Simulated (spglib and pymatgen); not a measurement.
```
CELL_PARAMETERS angstrom
      1.90719    -5.56060     0.00000
      1.90719     5.56060     0.00000
      0.00000     0.00000     7.16479
ATOMIC_POSITIONS crystal
  Y  0.54623 0.45377 0.25000
  Y  0.45377 0.54623 0.75000
  Si 0.26789 0.73211 0.25000
  Si 0.73211 0.26789 0.75000
  Ru 0.83595 0.16405 0.05704
  Ru 0.16405 0.83595 0.94296
  Ru 0.16405 0.83595 0.55704
  Ru 0.83595 0.16405 0.44296
  C  0.00000 0.00000 0.00000
  C  0.00000 0.00000 0.50000
```

Question: Compute the reciprocal basis b1, b2, b3 (a_i·b_j = 2π δ_ij).

Answer: rows in 1/Å:
```
 1.6472  -0.5650   0.0000
 1.6472   0.5650   0.0000
 0.0000   0.0000   0.8770
```

Zone volume 1.632 Å⁻³.

Question: Reduce the Γ-centred 6×6×3 Monkhorst–Pack mesh by symmetry and time reversal: how many points are left?

Answer: 26 of 108.

The structure is the DFT-relaxed one (GGA, GGA+U or r2SCAN) of Materials Project entry mp-1205712. Analysis: spglib and pymatgen, 0.01 Å.
